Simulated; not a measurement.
One composition, many first guesses: [Si(Me)3Cl]+. Multiplicity 2 throughout.

Start A:

```xyz
14

C     -0.7536     1.6067    -0.3828
Si     0.1570     0.1259     0.3957
C      1.6309    -0.4033    -0.6886
C     -1.0379    -1.3328     0.6653
Cl     0.8796     0.7057     2.2181
H     -1.1591     1.3519    -1.3570
H     -1.5797     1.9356     0.2412
H     -0.0884     2.4550    -0.5154
H      1.7158     0.2213    -1.5733
H      2.5671    -0.3299    -0.1439
H      1.5260    -1.4308    -1.0248
H     -1.0656    -1.9849    -0.2021
H     -2.0509    -0.9858     0.8481
H     -0.7412    -1.9346     1.5195
```
Charge +1, spin multiplicity 2.

The numbers are results of PBE0/def2-TZVP, unrestricted, not measurements.

|  | start | first stationary point | final structure | point group; torsions C1-Si2-C3-H9, C1-Si2-C4-H12 (°) | ΔE (kcal/mol) |
|---|---|---|---|---|---|
| A | torsions set: C1-Si2-C3-H9 = 0 deg, C1-Si2-C4-H12 = 90 deg | minimum | same bonds | Cs; -64, 64 | 0.0 |
| B | reference geometry (rough parent molecule geometry) | minimum | same bonds | Cs; 178, 47 | 0.0 |
| C | torsions set: C1-Si2-C3-H9 = 60 deg, C1-Si2-C4-H12 = 90 deg | minimum | same bonds | Cs; 57, 47 | 0.0 |
| D | torsions set: C1-Si2-C3-H9 = 90 deg, C1-Si2-C4-H12 = -60 deg | minimum | same bonds | Cs; 60, -60 | 0.0 |
| E | flat 2D drawing taken as the geometry | very flat minimum | complex of C2H6ClSi + CH3 (closest contact C···H 2.3 Å, total charge +1) | C1 | 20.6 |
| F | torsions set: C1-Si2-C3-H9 = 90 deg, C1-Si2-C4-H12 = 60 deg | minimum | same bonds | Cs; 60, 64 | 0.0 |
| G | torsions set: C1-Si2-C3-H9 = 180 deg, C1-Si2-C4-H12 = 180 deg | minimum | same bonds | Cs; 178, -178 | 0.0 |

ΔE is the electronic energy of the final structure above the lowest one found. Bonds are judged by distance (1.2 times the sum of covalent radii, 1.32 for bridging hydrogen, 1.5 where pieces are held stiffly; atoms across a flat four-ring of two O, N, S or halogen bridges, and doubly bridged s-block atoms, are not joined). A few starts can't show that the lowest structure is among them.
E: The run left the plane of its flat start without a push: numerical noise or an electronic solution of lower symmetry broke it.
E: Which piece holds the charge and spin is not read from the run.
E: Distances between the pieces and their soft modes are only loosely converged.
